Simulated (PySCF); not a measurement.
Gas-phase reaction: 2 H₂SiNH + 2 N₂ = 2 Si + 3 N₂H₂

Method: PySCF energies plus ideal-gas RRHO corrections (1 bar). † marks an energy on the PBE0/def2-TZVP geometry and frequencies. Open shells (unrestricted): Si (multiplicity 3, electronic degeneracy 9); the rest are closed-shell singlets. Spin-orbit splitting is ignored; it lowers the true energy and changes the entropy of Si. H₂SiNH: computed as isolated molecules; such fragments, hydroxides, amides, oligomers or adducts are transient or little studied in the gas. The harmonic model lacks anharmonicity and excited electronic states, which grow with temperature; levels with a mode under 35 cm⁻¹ are left out.

ΔH° and ΔS° at 298 K: M06-2X/def2-TZVP† 1176 kJ, 117 J/K; PBE0/def2-QZVP† 1105 kJ, 117 J/K; PBE0/def2-SVP† 1054 kJ, 117 J/K; ωB97M-V/def2-TZVP† 1167 kJ, 117 J/K.

Q: With the heat capacities included, give log10 K (1 bar) at 500, 600, 1000, 1600, 2500 K from M06-2X/def2-TZVP†, PBE0/def2-QZVP†, PBE0/def2-SVP†, ωB97M-V/def2-TZVP†.

A: 
```tsv
T (K)	M06-2X/def2-TZVP†	PBE0/def2-QZVP†	PBE0/def2-SVP†	ωB97M-V/def2-TZVP†
500	-116.9	-109.5	-104.2	-115.9
600	-96.5	-90.3	-85.9	-95.7
1000	-55.9	-52.2	-49.6	-55.4
1600	-33.2	-30.9	-29.3	-33.0
2500	-19.7	-18.2	-17.2	-19.5
```
